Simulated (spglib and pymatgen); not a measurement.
Space group I-4m2 (No. 119); a = b = 4.789 Å, c = 6.390 Å, α = β = γ = 90.00°

```csv
atom,site,symmetry,x,y,z
Ag,2d,-4m2,0.5000,0.0000,0.2500
I,2a,-4m2,0.0000,0.0000,0.0000
```

### Question
What layers does a cut along (101) meet, and what is the surface unit cell?

### Answer
Surface mesh 4.656 Å × 4.656 Å, angle 118.1°, area 19.12 Å². The stacking repeats (up to a lateral shift) every 3.832 Å. Layers (atoms within 0.1 Å grouped), per mesh:

```
layer  height (Å)  atoms  gap to next (Å)
-----  ----------  -----  ---------------
1            0.00     Ag             0.96
2            0.96      I             2.87
```

Coordinates from mp-684580 of the Materials Project (computed, not measured). Worked out with spglib and pymatgen to 0.01 Å.
